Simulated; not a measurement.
The gradient vanishes at this geometry of C3H8Si (charge +1), reached from a start meant as [silacyclobutane]+.

```xyz
12

C      0.4890     0.2801     0.8241
C      0.7800    -0.6200    -0.3139
Si    -0.9921    -1.4566    -1.3753
C     -0.1667     1.5712     0.4885
H      1.5127     0.4640     1.2482
H     -0.0127    -0.2594     1.6336
H      1.1321    -0.1625    -1.2425
H      1.1636    -1.6178    -0.0864
H     -1.5478    -2.1741    -0.1997
H     -1.5931    -0.1642    -1.7874
H      0.3014     2.2671    -0.1946
H     -1.0664     1.8722     1.0053
```
Charge +1, spin multiplicity 4.

A frequency calculation with B3LYP (VWN5)/def2-TZVP, unrestricted as run follows. What does it show?

Minimum. Vibrational wavenumbers (cm⁻¹): 72, 102, 117, 184, 294, 390, 424, 519, 576, 627, 704, 886 (the lowest ones). At this level the state lies 74.8 kcal/mol above the end found at multiplicity 2. At this point <S²> = 3.76.
